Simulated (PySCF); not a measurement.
Gas-phase reaction: NbCl₅ + 5 F ⇌ NbF₅ + 5 Cl

Method: PySCF energies plus ideal-gas RRHO corrections (1 bar). † marks an energy on the PBE0/def2-TZVP geometry and frequencies; other levels use their own. MP2 freezes the core. Open shells (unrestricted): F (multiplicity 2, electronic degeneracy 6), Cl (multiplicity 2, electronic degeneracy 6); the rest are closed-shell singlets. Spin-orbit splitting is ignored; it lowers the true energy and changes the entropy of F, Cl. B3LYP is the form with VWN-RPA correlation. Nb: scalar-relativistic def2 core potential, no spin-orbit coupling. MP2 isn't extrapolated to the basis-set limit; its ΔH°(298 K) is -859.9 kJ in def2-SVP and -814.6 kJ in def2-TZVPP. The harmonic model lacks anharmonicity and excited electronic states, which grow with temperature; levels with a mode under 35 cm⁻¹ are left out. Soft modes under 120 cm⁻¹ make the harmonic entropy rough for NbCl₅, NbF₅.

ΔH° and ΔS° at 298 K: B3LYP/def2-TZVP† -838 kJ, -18 J/K; BLYP/def2-TZVP† -904 kJ, -18 J/K; MP2/def2-SVP† -860 kJ, -18 J/K; PBE/def2-SVP -906 kJ, -19 J/K; PBE0/def2-TZVP -750 kJ, -18 J/K; LDA/def2-TZVP† -951 kJ, -18 J/K.

Q: With the heat capacities included, give log10 K (1 bar) at 500, 800, 1000, 1600, 2500 K from B3LYP/def2-TZVP†, BLYP/def2-TZVP†, MP2/def2-SVP†, PBE/def2-SVP, PBE0/def2-TZVP, LDA/def2-TZVP†.

A: 
```csv
T (K),B3LYP/def2-TZVP†,BLYP/def2-TZVP†,MP2/def2-SVP†,PBE/def2-SVP,PBE0/def2-TZVP,LDA/def2-TZVP†
500,86.6,93.4,88.8,93.6,77.4,98.3
800,53.6,57.9,55.0,58.0,47.8,61.0
1000,42.6,46.0,43.7,46.1,38.0,48.5
1600,26.1,28.2,26.8,28.2,23.2,29.8
2500,16.2,17.5,16.6,17.5,14.3,18.5
```
